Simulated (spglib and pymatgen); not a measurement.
Space group P-3m1 (No. 164); a = b = 4.4704 Å, c = 7.2776 Å, α = β = 90.00°, γ = 120.00°

```json
[
 {"atom": "Eu", "site": "1a", "symmetry": "-3m.", "x": "0.0000", "y": "0.0000", "z": "0.0000"},
 {"atom": "Cd", "site": "2d", "symmetry": "3m.", "x": "0.6667", "y": "0.3333", "z": "0.3652"},
 {"atom": "As", "site": "2d", "symmetry": "3m.", "x": "0.3333", "y": "0.6667", "z": "0.2443"}
]
```

In the conventional cell, repeated periodically, the Cd atom at (0.6667, 0.3333, 0.3652) of the first cell is removed; no atom relaxes.

Q: Which space group has the crystal after this change?

A: Trigonal, point group 3m (order 6, from 12), Pearson symbol hP4. (No energy is implied.) Sites in one of the equivalent settings:

Space group P3m1 (No. 156); a = 4.4704 Å, b = 4.4704 Å, c = 7.2776 Å, α = 90.00°, β = 90.00°, γ = 120.00°

```
atom  site  symmetry       x       y       z
----  ----  --------  ------  ------  ------
Eu      1a       3m.  0.0000  0.0000  0.0000
Cd      1b       3m.  0.3333  0.6667  0.6348
As      1c       3m.  0.6667  0.3333  0.7557
As      1b       3m.  0.3333  0.6667  0.2443
```

The structure is the DFT-relaxed one (GGA, GGA+U or r2SCAN) of Materials Project entry mp-1070314. By spglib and pymatgen, symprec 0.01 Å.
